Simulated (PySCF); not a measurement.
Gas-phase reaction: 3 Br2 + 2 BF3 = 2 BBr3 + 3 F2

Method: PySCF energies plus ideal-gas RRHO corrections (1 bar). † marks an energy on the PBE0/def2-TZVP geometry and frequencies; other levels use their own. MP2 and CCSD(T) freeze the core. 6-31G* has spherical d functions here. All species are closed-shell singlets. B3LYP is the form with VWN-RPA correlation. Br: all electrons, no relativistic terms. MP2 isn't extrapolated to the basis-set limit; its ΔH°(298 K) is 1755.8 kJ in def2-SVP and 1760.2 kJ in def2-TZVPP. CCSD(T) isn't extrapolated to the basis-set limit; its ΔH°(298 K) is 1713.0 kJ in def2-SVP and 1724.7 kJ in def2-TZVPP. The harmonic model lacks anharmonicity and excited electronic states, which grow with temperature; levels with a mode under 35 cm⁻¹ are left out.

ΔH° and ΔS° at 298 K: B3LYP/6-31G* 1755 kJ, 10 J/K; CCSD(T)/def2-TZVPP† 1725 kJ, 10 J/K; M06-2X/def2-TZVP† 1844 kJ, 10 J/K; MP2/def2-SVP† 1756 kJ, 10 J/K; PBE/def2-TZVP† 1657 kJ, 10 J/K; r2SCAN/def2-TZVP† 1719 kJ, 10 J/K.

Problem. With the heat capacities included, give log10 K (1 bar) at 500, 600, 1000, 1200, 1400 K from B3LYP/6-31G*, CCSD(T)/def2-TZVPP†, M06-2X/def2-TZVP†, MP2/def2-SVP†, PBE/def2-TZVP†, r2SCAN/def2-TZVP†.

Solution. 
```json
[
 {"T (K)": "500", "B3LYP/6-31G*": "-182.7", "CCSD(T)/def2-TZVPP†": "-179.6", "M06-2X/def2-TZVP†": "-192.1", "MP2/def2-SVP†": "-182.8", "PBE/def2-TZVP†": "-172.5", "r2SCAN/def2-TZVP†": "-179.0"},
 {"T (K)": "600", "B3LYP/6-31G*": "-152.1", "CCSD(T)/def2-TZVPP†": "-149.5", "M06-2X/def2-TZVP†": "-159.9", "MP2/def2-SVP†": "-152.2", "PBE/def2-TZVP†": "-143.6", "r2SCAN/def2-TZVP†": "-149.0"},
 {"T (K)": "1000", "B3LYP/6-31G*": "-90.8", "CCSD(T)/def2-TZVPP†": "-89.2", "M06-2X/def2-TZVP†": "-95.5", "MP2/def2-SVP†": "-90.8", "PBE/def2-TZVP†": "-85.7", "r2SCAN/def2-TZVP†": "-88.9"},
 {"T (K)": "1200", "B3LYP/6-31G*": "-75.4", "CCSD(T)/def2-TZVPP†": "-74.1", "M06-2X/def2-TZVP†": "-79.3", "MP2/def2-SVP†": "-75.5", "PBE/def2-TZVP†": "-71.2", "r2SCAN/def2-TZVP†": "-73.9"},
 {"T (K)": "1400", "B3LYP/6-31G*": "-64.4", "CCSD(T)/def2-TZVPP†": "-63.3", "M06-2X/def2-TZVP†": "-67.8", "MP2/def2-SVP†": "-64.5", "PBE/def2-TZVP†": "-60.8", "r2SCAN/def2-TZVP†": "-63.1"}
]
```
